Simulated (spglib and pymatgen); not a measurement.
Space group P2₁/c (No. 14); a = 7.486 Å, b = 18.190 Å, c = 7.281 Å, α = γ = 90.00°, β = 112.07°

```json
[
 {"atom": "Sr", "site": "4e", "symmetry": "1", "x": "0.2162", "y": "0.6845", "z": "0.0110"},
 {"atom": "Sr", "site": "4e", "symmetry": "1", "x": "0.2609", "y": "0.4417", "z": "0.0049"},
 {"atom": "Sr", "site": "4e", "symmetry": "1", "x": "0.2564", "y": "0.9360", "z": "0.0115"},
 {"atom": "Ge", "site": "4e", "symmetry": "1", "x": "0.2125", "y": "0.1277", "z": "0.0262"},
 {"atom": "Ge", "site": "4e", "symmetry": "1", "x": "0.3138", "y": "0.2589", "z": "0.4086"},
 {"atom": "P", "site": "4e", "symmetry": "1", "x": "0.4893", "y": "0.0686", "z": "0.2367"},
 {"atom": "P", "site": "4e", "symmetry": "1", "x": "0.0112", "y": "0.4390", "z": "0.2587"},
 {"atom": "P", "site": "4e", "symmetry": "1", "x": "0.0497", "y": "0.1853", "z": "0.2183"},
 {"atom": "P", "site": "4e", "symmetry": "1", "x": "0.4948", "y": "0.2990", "z": "0.2176"}
]
```

Which reflections appear in the electron diffraction pattern down [011]?

one of each Friedel pair, out to 0.60 1/Å (kinematic intensities, thin crystal, no double diffraction; above 0.5 % of the strongest):

| hkl | g (1/Å) | d (Å) | I (%) |
|---|---|---|---|
| 0 1 -1 | 0.158 | 6.327 | 0.7 |
| 1 1 -1 | 0.172 | 5.802 | 1.5 |
| 200 | 0.288 | 3.469 | 60 |
| 1 2 -2 | 0.298 | 3.359 | 2.5 |
| 0 2 -2 | 0.316 | 3.163 | 2.5 |
| 2 2 -2 | 0.345 | 2.901 | 19 |
| 1 -2 2 | 0.391 | 2.558 | 7.3 |
| 300 | 0.432 | 2.313 | 0.6 |
| 3 2 -2 | 0.437 | 2.290 | 1.1 |
| 1 3 -3 | 0.444 | 2.250 | 5.1 |
| 3 3 -3 | 0.517 | 1.934 | 1.3 |
| 1 -3 3 | 0.542 | 1.845 | 0.8 |
| 4 2 -2 | 0.551 | 1.814 | 10.0 |
| 400 | 0.577 | 1.735 | 100 |
| 2 4 -4 | 0.595 | 1.680 | 5.8 |
| 1 4 -4 | 0.597 | 1.675 | 4.5 |

Structure: Materials Project mp-18351, relaxed with DFT. By spglib and pymatgen, symprec 0.01 Å.
